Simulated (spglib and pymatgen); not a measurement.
Simulated powder pattern, Cu Kα1, λ = 1.54056 Å (kinematic, ideal powder, no thermal factors, no anomalous dispersion; the 14 strongest lines at most, above 1 %, up to 2θ = 90°):

| 2θ (°) | I/Imax (%) |
|---|---|
| 19.57 | 54 |
| 19.74 | 36 |
| 23.08 | 73 |
| 23.35 | 32 |
| 23.73 | 59 |
| 25.77 | 49 |
| 26.02 | 62 |
| 27.06 | 34 |
| 29.27 | 100 |
| 30.51 | 63 |
| 32.25 | 30 |
| 32.66 | 37 |
| 36.17 | 29 |
| 36.55 | 31 |

### Question
Pick the candidate that matches the pattern.
(A) BaCo2P2H2O9, C2 (No. 5), a = 9.3199 Å, b = 4.9594 Å, c = 8.4322 Å, α = γ = 90.00°, β = 91.78°
(B) BaFeP(O2F)2, P2₁/c (No. 14), a = 5.2891 Å, b = 12.9776 Å, c = 8.0589 Å, α = γ = 90.00°, β = 117.88°
(C) Ba2Fe3P6HO22, P-1 (No. 2), a = 4.9197 Å, b = 8.0025 Å, c = 11.4233 Å, α = 89.27°, β = 89.28°, γ = 87.14°
(D) Ba2V3P6HO22, P-1 (No. 2), a = 4.9213 Å, b = 8.0335 Å, c = 11.4836 Å, α = 88.70°, β = 89.22°, γ = 87.06°

### Answer
C, Ba2Fe3P6HO22, P-1 (No. 2), a = 4.9197 Å, b = 8.0025 Å, c = 11.4233 Å, α = 89.27°, β = 89.28°, γ = 87.14°

Other candidates: BaFeP(O2F)2, DFT-relaxed, Materials Project mp-1214449; BaCo2P2H2O9, DFT-relaxed, Materials Project mp-644003; Ba2V3P6HO22, DFT-relaxed, Materials Project mp-728780.

The structure is the DFT-relaxed one (GGA, GGA+U or r2SCAN) of Materials Project entry mp-735530. Worked out with spglib and pymatgen to 0.01 Å.
